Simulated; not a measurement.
**Ga2Ag (built on the sites of a database entry of Al2Cu): following an unstable mode**

Which phase does Ga2Ag (built on the sites of a database entry of Al2Cu) fall into along its unstable mode, and how much energy does it gain?

Main program and level: unnamed code; DFT PBEsol, scalar-relativistic, plane waves, PAW.

Report form: the programs' logs are mostly left out.

The structure was built from a prototype and need not be the compound's stable phase.

**1. The starting structure**

Symmetry: P4/mmm, No. 123, tetragonal system. Conventional cell: a = 3.747 Å, b = 3.747 Å, c = 4.055 Å, α = 90.00°, β = 90.00°, γ = 90.00°. Nearest to Ga lie 4 Ga at 2.65 Å and 4 Ag at 2.76 Å. Nearest to Ag lie 8 Ga at 2.76 Å. Farther neighbours are not listed.

**2. Response at finite wavevector**

The cell comes from relaxations at this level that are not shown. Stability and thermal properties need the whole zone. Linear response on a 2×2×2 q mesh gives force constants as far as a supercell of that size would.

Contents of input.yaml:

```yaml
crystal:
  lattice:
    - [3.7472114224, 0.0, 0.0]
    - [0.0, 3.7472114224, 0.0]
    - [0.0, 0.0, 4.0549705113]
  atoms:
    - { symbol: Ga, position: [0.5, 0.0, 0.5] }
    - { symbol: Ga, position: [0.0, 0.5, 0.5] }
    - { symbol: Ag, position: [0.0, 0.0, 0.0] }
kpoints:
  mp_grid: { grid: [12, 12, 16] }
hamiltonian:
  xc: pbesol
scf:
  occupations: { method: methfessel_paxton, width: 0.2 }
output:
  eigenvalues: true
phonons:
  method: dfpt
  qmesh: [2, 2, 2]
  temperatures: { t_max: 1000, t_step: 50 }
  qpath:
    path:
      - [[0.0, 0.0, 0.0], [0.0, 0.5, 0.0], [0.5, 0.5, 0.0], [0.0, 0.0, 0.0], [0.0, 0.0, 0.5], [0.0, 0.5, 0.5], [0.5, 0.5, 0.5], [0.0, 0.0, 0.5]]
      - [[0.0, 0.5, 0.0], [0.0, 0.5, 0.5]]
      - [[0.5, 0.5, 0.0], [0.5, 0.5, 0.5]]
    npoints: 10
```

Started as:

```bash
$ dft run input.yaml --threads 8 --pin off --max-ram 14336MiB --backend cpu --events-out ev --progress --plain --runs-dir out
```

Elapsed: 3.5 min, on 8 threads of Intel Xeon Platinum 8488C (Sapphire Rapids), shared host; peak memory 2.1 GiB; 26 min of CPU time.

This step gave:

| Item | Value |
| --- | --- |
| volume per atom | 18.98 Å³ |
| gap on the k-mesh | 0 eV |
| sum-rule residual before enforcement | 7.68e-5 eV/Å² |
| lowest frequency on the path | -47.60 cm⁻¹ |
| point group | 4/mmm |
| highest frequency on the path or at a solved wavevector | 238.8 cm⁻¹ |
| highest optical mode at the zone centre (no LO-TO term) | 195.6 cm⁻¹ |
| lowest optical zone-centre mode | 76.26 cm⁻¹ |
| lowest mode on the q mesh (acoustic modes at Γ apart) | -47.6 cm⁻¹ |

Frequencies (cm⁻¹) solved at each irreducible wavevector; negative means imaginary. Frequencies by wavevector, by row:

| q in reciprocal lattice units | star | mode 1 | mode 2 | mode 3 | mode 4 | mode 5 | mode 6 | mode 7 | mode 8 | mode 9 |
| --- | --- | --- | --- | --- | --- | --- | --- | --- | --- | --- |
| 0 0 0 | 1 | 0 | 0 | 0 | 76.3 | 76.3 | 77.3 | 163.8 | 195.6 | 195.6 |
| 0 0 -0.5 | 1 | 53.5 | 53.5 | 70.1 | 70.1 | 71.8 | 126.4 | 127.9 | 182.9 | 182.9 |
| 0 -0.5 0 | 2 | 50.4 | 50.6 | 51.4 | 87.2 | 106.5 | 110.1 | 146.2 | 155.2 | 157.1 |
| 0 -0.5 -0.5 | 2 | -47.6 | 59 | 90 | 106.9 | 109 | 114.3 | 126.2 | 142.6 | 184.9 |
| -0.5 -0.5 0 | 1 | -36 | 60.6 | 60.6 | 84 | 84 | 94.9 | 119.2 | 186.1 | 225.7 |
| -0.5 -0.5 -0.5 | 1 | -39.4 | -39.4 | -33.6 | 96.7 | 97.9 | 122.5 | 122.5 | 186.5 | 238.8 |

Interpolated from a 2×2×2 q mesh, rough between the solved points. The phonon branches at the labelled points (cm⁻¹):

| point | branch 1 | branch 2 | branch 3 | branch 4 | branch 5 | branch 6 | branch 7 | branch 8 | branch 9 |
| --- | --- | --- | --- | --- | --- | --- | --- | --- | --- |
| Γ | 0 | 0 | 0 | 76 | 76 | 77 | 164 | 196 | 196 |
| halfway | 35 | 37 | 51 | 79 | 82 | 85 | 156 | 180 | 181 |
| X | 50 | 51 | 51 | 87 | 106 | 110 | 146 | 155 | 157 |
| halfway | 27 | 52 | 63 | 65 | 86 | 114 | 136 | 164 | 204 |
| M | -36 | 61 | 61 | 84 | 84 | 95 | 119 | 186 | 226 |
| halfway | -18 | 51 | 54 | 58 | 83 | 136 | 144 | 147 | 201 |
| Γ | 0 | 0 | 0 | 76 | 76 | 77 | 164 | 196 | 196 |
| halfway | 36 | 36 | 73 | 74 | 74 | 75 | 156 | 190 | 190 |
| Z | 54 | 54 | 70 | 70 | 72 | 126 | 128 | 183 | 183 |
| halfway | 11 | 65 | 72 | 76 | 98 | 122 | 128 | 168 | 184 |
| R | -48 | 59 | 90 | 107 | 109 | 114 | 126 | 143 | 185 |
| halfway | -44 | 29 | 43 | 94 | 113 | 116 | 124 | 165 | 218 |
| A | -39 | -39 | -34 | 97 | 98 | 122 | 122 | 186 | 239 |
| halfway | -17 | 30 | 38 | 98 | 110 | 126 | 136 | 146 | 207 |
| Z | 54 | 54 | 70 | 70 | 72 | 126 | 128 | 183 | 183 |
| jump to X | 50 | 51 | 51 | 87 | 106 | 110 | 146 | 155 | 157 |
| halfway | -25 | 54 | 70 | 107 | 107 | 117 | 126 | 149 | 176 |
| R | -48 | 59 | 90 | 107 | 109 | 114 | 126 | 143 | 185 |
| jump to M | -36 | 61 | 61 | 84 | 84 | 95 | 119 | 186 | 226 |
| halfway | -35 | 9 | 9 | 96 | 108 | 110 | 110 | 186 | 233 |
| A | -39 | -39 | -34 | 97 | 98 | 122 | 122 | 186 | 239 |

Symmetry leaves 6 wavevectors to solve. The lowest mode among them, the acoustic zeros apart, lies at q = (0, -0.5, -0.5) and is imaginary, 47.6i cm⁻¹, so the energy falls along it.

**3. The mode frozen in, largest atomic shift 0 Å**

The mode followed lies at q = (0, -0.5, -0.5) with frequency 47.6i cm⁻¹, the softest among the wavevectors solved. At small amplitude the distorted cell has space group no. 65 by a symmetry search on the positions. The undistorted cell that holds it gives the zero of energy on the same k mesh.

System of this step: Ga2Ag (built on the sites of a database entry of Al2Cu). Symmetry: P4/mmm, No. 123, tetragonal system. The conventional cell has a = 3.747 Å, b = 3.747 Å, c = 4.055 Å, α = 90.00°, β = 90.00°, γ = 90.00°. Ga has 4 Ga at 2.65 Å and 4 Ag at 2.76 Å nearest. Nearest to Ag lie 8 Ga at 2.76 Å. Farther neighbours are not listed.

Contents of input.yaml:

```yaml
crystal:
  lattice:
    - [-3.7472114224, 0.0, 0.0]
    - [0.0, -3.7472114224, -4.0549705113]
    - [0.0, -3.7472114224, 4.0549705113]
  atoms:
    - { symbol: Ga, position: [0.5, 0.25, 0.75] }
    - { symbol: Ga, position: [0.5, 0.75, 0.25] }
    - { symbol: Ga, position: [0.0, 0.0, 0.5] }
    - { symbol: Ga, position: [0.0, 0.5, 0.0] }
    - { symbol: Ag, position: [1.0, 0.5, 0.5] }
    - { symbol: Ag, position: [1.0, 1.0, 1.0] }
kpoints:
  mp_grid: { grid: [10, 8, 8] }
hamiltonian:
  xc: pbesol
scf:
  occupations: { method: methfessel_paxton, width: 0.2 }
output:
  forces: true
  stress: true
  eigenvalues: true
```

Run time: 3.1 s. Hardware: 8 threads; peak memory 1 GiB.

This step gave:

```
pressure                         : 0.07825 GPa
energy from the undistorted cell : 0 meV/atom
```

The run ends at a pressure of 0.08 GPa.

**4. The mode frozen in, largest atomic shift 0.45 Å**

The atoms are moved along the unstable eigenvector, the largest shift by 0.45 Å, with the cell fixed.

input.yaml, the sections that differ from step 3:

```yaml
crystal:
  lattice:
    - [-3.7472114224, 0.0, 0.0]
    - [0.0, -3.7472114224, -4.0549705113]
    - [0.0, -3.7472114224, 4.0549705113]
  atoms:
    - { symbol: Ga, position: [0.5, 0.25, 0.75] }
    - { symbol: Ga, position: [0.5, 0.75, 0.25] }
    - { symbol: Ga, position: [0.0, 0.05494279, 0.44505721] }
    - { symbol: Ga, position: [0.0, 0.44505721, 0.05494279] }
    - { symbol: Ag, position: [1.0, 0.5600446504, 0.5600446504] }
    - { symbol: Ag, position: [1.0, 0.9399553496, 0.9399553496] }
# kpoints, hamiltonian, scf, output: as in step 3
```

It took 4 s on 8 threads; peak memory 1 GiB; 30 s of CPU time.

This step gave:

| Item | Value |
| --- | --- |
| pressure | -1.883 GPa |
| energy from the undistorted cell | -30.19 meV/atom |

The energy, extrapolated to zero smearing, is -30.19 meV/atom against the undistorted cell.

The run ends at a pressure of -1.88 GPa, with forces up to 0.15 eV/Å.

**5. Energy along the mode, all amplitudes (two of the runs are shown above)**

An imaginary frequency means negative curvature, so the energy should fall and then rise again as anharmonic terms take over.

This step gave:

```yaml
depth_at_the_lowest_point_sampled: 30.19 meV/atom
largest_atomic_shift_at_that_point: 0.45 Å
```

Energy from the parent against largest atomic shift:

| largest atomic shift (Å) | energy from the parent (meV/atom) |
| --- | --- |
| 0.000 | 0 |
| 0.040 | -0.348 |
| 0.080 | -1.39 |
| 0.140 | -4.21 |
| 0.220 | -10.0 |
| 0.320 | -19.4 |
| 0.450 | -30.2 |
| 0.600 | -11.8 |

Displacement at unit largest shift by atom:

| atom | x (Å) | y (Å) | z (Å) | size |
| --- | --- | --- | --- | --- |
| Ga1 | 0.00 | 0.00 | 0.00 | 0.00 |
| Ga2 | 0.00 | 0.00 | 0.00 | 0.00 |
| Ga3 | 0.00 | 0.00 | -0.99 | 0.99 |
| Ga4 | 0.00 | 0.00 | 0.99 | 0.99 |
| Ag5 | 0.00 | -1.00 | 0.00 | 1.00 |
| Ag6 | 0.00 | 1.00 | 0.00 | 1.00 |

The lowest of the steps tried is at 0.45 Å, 30.2 meV/atom below the parent; the bottom of the well need not coincide with a step.

**6. Relaxing from the distorted cell**

Starting from the lowest point found, all atoms and the cell are let go, so that strain and other modes of the same symmetry can join in.

input.yaml: that of step 4 with these lines changed.

```diff
@@ -22 +22,6 @@
   eigenvalues: true
+relax:
+  adjacent_minimum: "off"
+  f_tol: 0.002
+  max_steps: 120
+  cell: { stress_tol: 0.03 }
```

It took 34 s on 8 threads; peak memory 1.1 GiB.

Relaxation path:

| step | energy less that of the first step (eV) | largest force component (eV/Å) | pressure (GPa) | volume (Å³) |
| --- | --- | --- | --- | --- |
| 1 | 0.0000 | 0.1544 | -1.88 | 113.88 |
| 2 | -0.0468 | 0.0674 | 0.68 | 109.32 |
| 3 | -0.0527 | 0.0092 | 0.28 | 110.02 |
| 4 | -0.0544 | 0.0210 | -0.07 | 110.77 |
| 5 | -0.0554 | 0.0066 | -0.02 | 110.71 |
| 6 | -0.0560 | 0.0143 | 0.04 | 110.71 |
| 7 | -0.0562 | 0.0016 | -0.03 | 110.77 |
| 8 | -0.0562 | 0.0002 | 0.01 | 110.72 |
| 9* | -0.0553 | 0.0002 | 0.01 | 110.72 |

Relaxation steps marked * repeat the geometry before them on a plane-wave basis chosen anew for their cell, so energy and pressure can jump there.

Forces are held to the 8 operations that the run works with; a distortion that breaks them can't arise in this run.

| conventional cell, symmetrised | before | after | change |
| --- | --- | --- | --- |
| a (Å) | 7.494 | 7.342 | -2.0 % |
| b (Å) | 8.110 | 7.791 | -3.9 % |
| c (Å) | 3.747 | 3.871 | +3.3 % |
| volume (Å³/atom) | 18.98 | 18.45 | -2.8 % |

The atoms that moved most (Å, as changes of fractional coordinates times the final cell):

| atom | dx | dy | dz | length |
| --- | --- | --- | --- | --- |
| Ga3 | 0.000 | 0.000 | -0.075 | 0.075 |
| Ga4 | 0.000 | 0.000 | 0.075 | 0.075 |
| Ag6 | 0.000 | 0.016 | 0.000 | 0.016 |
| Ag5 | 0.000 | -0.016 | 0.000 | 0.016 |

The relaxed structure:

```cif
data_structure
_symmetry_space_group_name_H-M 'P 1'
_symmetry_Int_Tables_number 1
_cell_length_a 3.8713
_cell_length_b 5.3526
_cell_length_c 5.3526
_cell_angle_alpha 93.400
_cell_angle_beta 90.000
_cell_angle_gamma 90.000
_cell_volume 110.72
loop_
_atom_site_label
_atom_site_type_symbol
_atom_site_fract_x
_atom_site_fract_y
_atom_site_fract_z
_atom_site_occupancy
Ga1 Ga 0.50000 0.25000 0.75000 1
Ga2 Ga 0.50000 0.75000 0.25000 1
Ga3 Ga 0.00000 0.06451 0.43549 1
Ga4 Ga 0.00000 0.43549 0.06451 1
Ag5 Ag 0.00000 0.56227 0.56227 1
Ag6 Ag 0.00000 0.93773 0.93773 1
```

This step gave:

- pressure: 0.01049 GPa
- volume per atom: 18.45 Å³

The distorted start has space group Cmmm; the relaxation ends in Cmmm.

**7. The new phase in its own primitive cell**

The relaxed structure is symmetrised, reduced to its primitive cell and relaxed tightly, as its phonons need.

Contents of input.yaml:

```yaml
crystal:
  lattice:
    - [3.6709162151, -3.8954485589, 0.0]
    - [3.6709162151, 3.8954485589, 0.0]
    - [0.0, 0.0, 3.8713015249]
  atoms:
    - { symbol: Ga, position: [0.5, 0.0, 0.5] }
    - { symbol: Ga, position: [0.0, 0.5, 0.5] }
    - { symbol: Ga, position: [0.1854865749, 0.8145134251, 0.0] }
    - { symbol: Ga, position: [0.8145134251, 0.1854865749, 0.0] }
    - { symbol: Ag, position: [0.3122739649, 0.3122739649, 0.0] }
    - { symbol: Ag, position: [0.6877260351, 0.6877260351, 0.0] }
kpoints:
  mp_grid: { grid: [8, 8, 10] }
hamiltonian:
  xc: pbesol
scf:
  occupations: { method: methfessel_paxton, width: 0.2 }
output:
  forces: true
  stress: true
  eigenvalues: true
relax:
  adjacent_minimum: "off"
  f_tol: 0.001
  max_steps: 60
  cell: { stress_tol: 0.01 }
```

It took 11 s on 8 threads; peak memory 1 GiB.

Little changed from the start: no atom moved by 0.005 Å and no cell edge by 0.1 %.

This step gave:

| Item | Value |
| --- | --- |
| pressure | -0.001576 GPa |
| volume per atom | 18.46 Å³ |

The largest force component left is 0.38 meV/Å and the pressure is -0.002 GPa, within the tolerances set. The cell now holds 18.46 Å³/atom.

**8. Modes of the new phase, k-mesh 8×8×10**

A relaxed structure may still be a saddle point, so its zone-centre modes are computed. No field response is asked, since the mesh shows no gap.

Contents of input.yaml:

```yaml
crystal:
  lattice:
    - [3.671255563, -3.8957616798, 0.0]
    - [3.671255563, 3.8957616798, 0.0]
    - [0.0, 0.0, 3.8712581315]
  atoms:
    - { symbol: Ga, position: [0.5, 0.0, 0.5] }
    - { symbol: Ga, position: [0.0, 0.5, 0.5] }
    - { symbol: Ga, position: [0.1854867718, 0.8145132282, 0.0] }
    - { symbol: Ga, position: [0.8145132282, 0.1854867718, 0.0] }
    - { symbol: Ag, position: [0.312273446, 0.312273446, 0.0] }
    - { symbol: Ag, position: [0.687726554, 0.687726554, 0.0] }
kpoints:
  mp_grid: { grid: [8, 8, 10] }
hamiltonian:
  xc: pbesol
scf:
  occupations: { method: methfessel_paxton, width: 0.2 }
output:
  eigenvalues: true
phonons:
  method: dfpt
```

It took 1.9 min on 8 threads; peak memory 3.8 GiB.

This step gave:

```yaml
sum_rule_residual_before_enforcement: 1.40e-4 eV/Å²
point_group: mmm
highest_optical_mode_at_the_zone_centre_no_lo_to_term: 187.2 cm⁻¹
lowest_optical_zone_centre_mode: 59.31 cm⁻¹
```

Patterns of degenerate modes are one choice out of their space. The modes at Γ (shares of kinetic energy by element, %):

| mode | frequency (cm⁻¹) | symmetry | Ga % | Ag % |
| --- | --- | --- | --- | --- |
| 1 | 0.0 | acoustic | 56 | 44 |
| 2 | 0.0 | acoustic | 56 | 44 |
| 3 | 0.0 | acoustic | 56 | 44 |
| 4 | 59.3 | B2u | 99 | 1 |
| 5 | 61.2 | B2g | 0 | 100 |
| 6 | 62.2 | B1u | 50 | 50 |
| 7 | 70.2 | B1g | 32 | 68 |
| 8 | 72.5 | B3u | 63 | 37 |
| 9 | 90.0 | B3g | 100 | 0 |
| 10 | 95.4 | B3u | 94 | 6 |
| 11 | 96.2 | B2u | 98 | 2 |
| 12 | 97.5 | Ag | 61 | 39 |
| 13 | 141.5 | Au | 100 | 0 |
| 14 | 152.9 | B2u | 47 | 53 |
| 15 | 168.3 | B1g | 68 | 32 |
| 16 | 170.7 | Ag | 39 | 61 |
| 17 | 181.1 | B1u | 93 | 7 |
| 18 | 187.2 | B3u | 87 | 13 |

Displacements in mode 4 (59.3 cm⁻¹), the largest set to 1:
```
Ga1  1.00  0.44  0.00
Ga2 -1.00  0.44  0.00
Ga3  0.00 -0.60  0.00
Ga4  0.00 -0.60  0.00
Ag5  0.00  0.10  0.00
Ag6  0.00  0.10  0.00
```

Displacements in mode 10 (95.4 cm⁻¹), the largest set to 1:
```
Ga1  0.56  1.00  0.00
Ga2  0.56 -1.00  0.00
Ga3 -0.18  0.00  0.00
Ga4 -0.18  0.00  0.00
Ag5 -0.24  0.00  0.00
Ag6 -0.24  0.00  0.00
```

Before it was imposed, the acoustic sum rule was missed by 1.4e-4 eV/Å². Small misses are needed for a sound result but don't prove that mesh and cutoff are converged. The lowest optical mode is real, 59.3 cm⁻¹.

**9. Results**

```yaml
unstable_mode_of_the_parent: q = (0, -0.5, -0.5), 48i cm⁻¹
depth_at_the_lowest_point_sampled: 30.2 meV/atom
largest_atomic_shift_at_that_point: 0.45 Å
space_group_reached_within_0p01_a: Cmmm
energy_gained_over_the_parent_first_relaxation_on_the_mesh_of_the_frozen_mode: 39.5 meV/atom
volume_per_atom_phase_reached: 18.5 Å³
lowest_optical_zone_centre_mode_phase_reached: 59.3 cm⁻¹
highest_optical_mode_at_the_zone_centre_no_lo_to_term_phase_reached: 187 cm⁻¹
```

Along this mode the structure falls into Cmmm, 39.5 meV/atom below the parent. At the parent's cell the well is 30.19 meV/atom deep on the steps tried, with its lowest point at a shift of 0.45 Å. Relaxing atoms and cell changes the gain by +9.34 meV/atom against the lowest step (energies at zero smearing). The new phase has no imaginary mode at the zone centre of its cell; other wavevectors were not checked. Of the 4 patterns followed to their end from this parent, this one ends 18.4 meV/atom above the lowest, Imma. Each path keeps the symmetry of its pattern, so a lower phase may lie along a pattern not tried. The q mesh stands for a supercell only 7.5 Å across, so branches between the solved wavevectors are rough. With no gap, or one that is small against the smearing, the frequencies hang on the k mesh and the smearing, most of all near Kohn anomalies. The phonon runs are without spin polarisation, although the cell has an odd electron count. The starting cell was built on a prototype and not taken from a measurement, so the phase need not exist.

[Logs are printed without paths, hosts, clocks, repeated set-up lines and the standing remarks that a program may print on its own settings, such as how far it seeks lower states.]

[Hosts, paths, dates, database ids (printed as entryN), source tags and the programs' standing remarks are cut or masked in the printed files.]
